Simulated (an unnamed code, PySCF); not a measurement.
Process, species as SMILES: CC(C)C=[OH+] → CCCC=[OH+]
Geometries: B3LYP-D3(BJ)/def2-TZVP minima from the unnamed code, one conformer each, not searched for the lowest. Frequencies are from the unnamed code or PySCF.

Property: isomerisation energy (enthalpy at 298 K, with B3LYP-D3(BJ) rigid-rotor harmonic-oscillator terms), in kcal/mol. Correlated levels leave the core frozen unless marked. Spin-orbit coupling is left out. Non-relativistic. CBS(X,Y): correlation extrapolated as X^-3; Hartree-Fock from the larger set.

```tsv
level	program	isomerisation energy (kcal/mol)
PBE0/6-31G*	unnamed code	1.3
PBE0-D3(BJ)/def2-TZVPD	unnamed code + dftd3	1.3
LC-wPBE-D3(BJ)/def2-TZVPD	unnamed code + dftd3	[?]
PBE-QIDH/def2-TZVPD	unnamed code	1.5
CCSD/STO-3G	unnamed code	1.9
CCSD(T)/CBS(cc-pVTZ,cc-pVQZ)	unnamed code	[?]
```

Task: What belongs in the gaps?

Result: 
- LC-wPBE-D3(BJ)/def2-TZVPD, isomerisation energy (kcal/mol): 1.1
- CCSD(T)/CBS(cc-pVTZ,cc-pVQZ), isomerisation energy (kcal/mol): 1.8
